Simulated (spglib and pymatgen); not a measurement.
**SmTaO4 structure problem**

Data:

```
CELL_PARAMETERS angstrom
      3.54920    -5.58434     0.00000
      3.54920     5.58434     0.00000
     -3.29262     0.00000     3.90225
ATOMIC_POSITIONS crystal
  Sm 0.63179 0.36821 0.25000
  Sm 0.36821 0.63179 0.75000
  Ta 0.09988 0.90012 0.25000
  Ta 0.90012 0.09988 0.75000
  O  0.79348 0.73054 0.79385
  O  0.20652 0.26946 0.20615
  O  0.26946 0.20652 0.70615
  O  0.73054 0.79348 0.29385
  O  0.36083 0.94527 0.16043
  O  0.63917 0.05473 0.83957
  O  0.05473 0.63917 0.33957
  O  0.94527 0.36083 0.66043
```

Task: What is the symmetry of this crystal? Give space group, standard cell and sites.

Result: Monoclinic, point group 2/m, Pearson symbol mS24; the primitive cell holds 12 atoms. Sites, in one of the equivalent choices of origin:

Space group C2/c (No. 15); a = 7.098 Å, b = 11.169 Å, c = 5.106 Å, α = γ = 90.00°, β = 130.16°

```tsv
atom	site	symmetry	x	y	z
Sm	4e	2	0.0000	0.6318	0.2500
Ta	4e	2	0.0000	0.0999	0.2500
O	8f	1	0.2380	0.0315	0.7062
O	8f	1	0.1530	0.2078	0.1604
```

Coordinates from mp-3756 of the Materials Project (computed, not measured). By spglib and pymatgen, symprec 0.01 Å.
